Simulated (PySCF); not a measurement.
Gas-phase reaction: GaH3.NH3 + 2 GaCl + 2 N ⇌ Cl2 + 3 GaNH2

Method: PySCF energies (xtb for GFN2) plus ideal-gas RRHO corrections (1 bar). † marks an energy on the PBE0/def2-TZVP geometry and frequencies; other levels use their own. Open shells (unrestricted): N (multiplicity 4); the rest are closed-shell singlets. GFN2 has no spin-polarisation term. Ga: all electrons, no relativistic terms. Adducts (GaH3.NH3) have no counterpoise correction, and HF, PBE, BLYP, B3LYP and PBE0 lack dispersion. GaH3.NH3, GaNH2: computed as isolated molecules; such fragments, hydroxides, amides, oligomers or adducts are transient or little studied in the gas.

```csv
level,"ΔH°(298 K), kJ"
BLYP/def2-TZVP†,-607
GFN2-xTB,…
PBE/def2-SVP,-587
PBE/def2-TZVP†,…
LDA/def2-TZVP†,-760
```

Problem. Complete the blanks.

Solution. 
- GFN2-xTB, ΔH°(298 K), kJ: -1259
- PBE/def2-TZVP†, ΔH°(298 K), kJ: -625
